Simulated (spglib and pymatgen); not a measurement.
## Ce2Ti2SiO9 in C2/m

```cif
data_Ce8O36Si4Ti8
_chemical_formula_sum 'Ce8 Ti8 Si4 O36'
_space_group_name_H-M_alt 'C2/m'
_space_group_IT_number 12
_space_group_name_Hall '-C 2y'
_cell_length_a 17.00608
_cell_length_b 5.79254
_cell_length_c 7.69978
_cell_angle_alpha 90.000
_cell_angle_beta 111.203
_cell_angle_gamma 90.000
loop_
_space_group_symop_operation_xyz
  'x, y, z'
  '-x, -y, -z'
  '-x, y, -z'
  'x, -y, z'
  'x+1/2, y+1/2, z'
  '-x+1/2, -y+1/2, -z'
  '-x+1/2, y+1/2, -z'
  'x+1/2, -y+1/2, z'
loop_
_atom_site_label
_atom_site_type_symbol
_atom_site_symmetry_multiplicity
_atom_site_Wyckoff_symbol
_atom_site_fract_x
_atom_site_fract_y
_atom_site_fract_z
_atom_site_occupancy
Ce1 Ce 4 i 0.10450 0.00000 0.69460 1
Ce2 Ce 4 i 0.21190 0.00000 0.31480 1
Ti1 Ti 4 i 0.41860 0.00000 0.55180 1
Ti2 Ti 4 g 0.00000 0.23980 0.00000 1
Si1 Si 4 i 0.33570 0.00000 0.01740 1
O1 O 4 i 0.02820 0.50000 0.19060 1
O2 O 8 j 0.16330 0.25670 0.48400 1
O3 O 4 i 0.34310 0.00000 0.23510 1
O4 O 4 i 0.02300 0.00000 0.18410 1
O5 O 8 j 0.11970 0.25530 0.01580 1
O6 O 4 h 0.50000 0.22800 0.50000 1
O7 O 4 i 0.25890 0.50000 0.13650 1
```

Task: Do the factor-group analysis of the Γ-point phonons.

Result: Point group 2/m, 28 atoms in the primitive cell, 84 modes. Γ = 24Ag + 18Bg + 16Au + 26Bu. Acoustic: Au + 2Bu. IR active: 15Au + 24Bu. Raman active: 24Ag + 18Bg. Silent: none. (Labels as in phonopy's character tables, standard setting.)

Coordinates from mp-560000 of the Materials Project (computed, not measured). (spglib and pymatgen; tolerance 0.01 Å.)
